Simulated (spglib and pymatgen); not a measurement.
## Nb4Cr2Si5 in Ibam

Space group Ibam (No. 72); a = 7.893 Å, b = 16.294 Å, c = 4.959 Å, α = 90.00°, β = 90.00°, γ = 90.00°

```
atom  site  symmetry       x       y       z
----  ----  --------  ------  ------  ------
Nb      8j       ..m  0.2558  0.0636  0.0000
Nb      8j       ..m  0.3864  0.3566  0.0000
Cr      8g       .2.  0.0000  0.3065  0.2500
Si      4a       222  0.0000  0.0000  0.2500
Si      8j       ..m  0.0821  0.4296  0.0000
Si      8j       ..m  0.2061  0.2179  0.0000
```

Generate every atomic position in the conventional cell.

44 atoms, in fractional coordinates:

```tsv
atom	x	y	z
Nb	0.2442	0.4364	0.5000
Nb	0.2442	0.5636	0.0000
Nb	0.2558	0.0636	0.0000
Nb	0.2558	0.9364	0.5000
Nb	0.7442	0.0636	0.5000
Nb	0.7442	0.9364	0.0000
Nb	0.7558	0.4364	0.0000
Nb	0.7558	0.5636	0.5000
Nb	0.1136	0.1434	0.5000
Nb	0.1136	0.8566	0.0000
Nb	0.3864	0.3566	0.0000
Nb	0.3864	0.6434	0.5000
Nb	0.6136	0.3566	0.5000
Nb	0.6136	0.6434	0.0000
Nb	0.8864	0.1434	0.0000
Nb	0.8864	0.8566	0.5000
Cr	0.0000	0.3065	0.2500
Cr	0.0000	0.3065	0.7500
Cr	0.0000	0.6935	0.2500
Cr	0.0000	0.6935	0.7500
Cr	0.5000	0.1935	0.2500
Cr	0.5000	0.1935	0.7500
Cr	0.5000	0.8065	0.2500
Cr	0.5000	0.8065	0.7500
Si	0.0000	0.0000	0.2500
Si	0.0000	0.0000	0.7500
Si	0.5000	0.5000	0.2500
Si	0.5000	0.5000	0.7500
Si	0.0821	0.4296	0.0000
Si	0.0821	0.5704	0.5000
Si	0.4179	0.0704	0.5000
Si	0.4179	0.9296	0.0000
Si	0.5821	0.0704	0.0000
Si	0.5821	0.9296	0.5000
Si	0.9179	0.4296	0.5000
Si	0.9179	0.5704	0.0000
Si	0.2061	0.2179	0.0000
Si	0.2061	0.7821	0.5000
Si	0.2939	0.2821	0.5000
Si	0.2939	0.7179	0.0000
Si	0.7061	0.2821	0.0000
Si	0.7061	0.7179	0.5000
Si	0.7939	0.2179	0.5000
Si	0.7939	0.7821	0.0000
```

The structure is the DFT-relaxed one (GGA, GGA+U or r2SCAN) of Materials Project entry mp-3276. (spglib and pymatgen; tolerance 0.01 Å.)
